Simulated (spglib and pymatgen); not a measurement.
**SnGe4Te4Se in R3m**

Space group R3m, hexagonal axes (No. 160); a = b = 4.194 Å, c = 55.201 Å, α = β = 90.00°, γ = 120.00°

| atom | site | symmetry | x | y | z |
|---|---|---|---|---|---|
| Sn | 3a | 3m | 0.0000 | 0.0000 | 0.5932 |
| Ge | 3a | 3m | 0.0000 | 0.0000 | 0.1961 |
| Ge | 3a | 3m | 0.0000 | 0.0000 | 0.7965 |
| Ge | 3a | 3m | 0.0000 | 0.0000 | 0.3971 |
| Ge | 3a | 3m | 0.0000 | 0.0000 | 0.9974 |
| Te | 3a | 3m | 0.0000 | 0.0000 | 0.5032 |
| Te | 3a | 3m | 0.0000 | 0.0000 | 0.1037 |
| Te | 3a | 3m | 0.0000 | 0.0000 | 0.7042 |
| Te | 3a | 3m | 0.0000 | 0.0000 | 0.3045 |
| Se | 3a | 3m | 0.0000 | 0.0000 | 0.9007 |

The cell is strained by +2 % along [111]; perpendicular directions and fractional coordinates are kept.

### Question
What space group results, and how do the sites split?

### Answer
Triclinic, point group 1 (order 1, from 6), Pearson symbol aP10. Sites in one of the equivalent settings:

Space group P1 (No. 1); a = 4.1943 Å, b = 4.1943 Å, c = 18.9155 Å, α = 89.92°, β = 83.72°, γ = 60.01°

```csv
atom,site,symmetry,x,y,z
Sn,1a,1,0.8135,0.5932,0.7797
Ge,1a,1,0.6078,0.1961,0.5883
Ge,1a,1,0.4070,0.7965,0.3895
Ge,1a,1,0.2059,0.3971,0.1912
Ge,1a,1,0.0053,0.9974,0.9921
Te,1a,1,0.9936,0.5032,0.5096
Te,1a,1,0.7926,0.1037,0.3110
Te,1a,1,0.5916,0.7042,0.1125
Te,1a,1,0.3910,0.3045,0.9135
Se,1a,1,0.1986,0.9007,0.7021
```

Coordinates from mp-1218953 of the Materials Project (computed, not measured). (spglib and pymatgen; tolerance 0.01 Å.)
